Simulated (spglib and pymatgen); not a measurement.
Film: HfGaCo, P-62m (No. 189), a = b = 6.9185 Å, c = 3.2460 Å, α = β = 90.00°, γ = 120.00°.

Substrate: TiO2, P4₂/mnm (No. 136), a = b = 4.5998 Å, c = 2.9592 Å, α = β = γ = 90.00°; face (110).

Question: Find a small coincidence cell for low-index faces of HfGaCo on TiO2 (110), and its misfit.

Answer: One answer among several that fit: lattice matching after Zur and McGill, cells up to 250 Å², about 3 % in length and 1 % in angle, strain as put on the film; geometry alone, chemistry at the interface ignored.

```csv
film face,film meshes,substrate meshes,area (Å²),side 1 (Å),side 2 (Å),angle (°),strain 1 (%),strain 2 (%)
(001),none,–,–,–,–,–,–,–
(100),6,7,134.8,6.51,20.71,90.0,+0.2,-0.2
(110),2,4,77.0,6.51,11.84,90.0,+0.2,-1.2
(101),none,–,–,–,–,–,–,–
```

TiO2: The structure is the DFT-relaxed one (GGA, GGA+U or r2SCAN) of Materials Project entry mp-2657.

Coordinates from mp-1095158 of the Materials Project (computed, not measured). By spglib and pymatgen, symprec 0.01 Å.
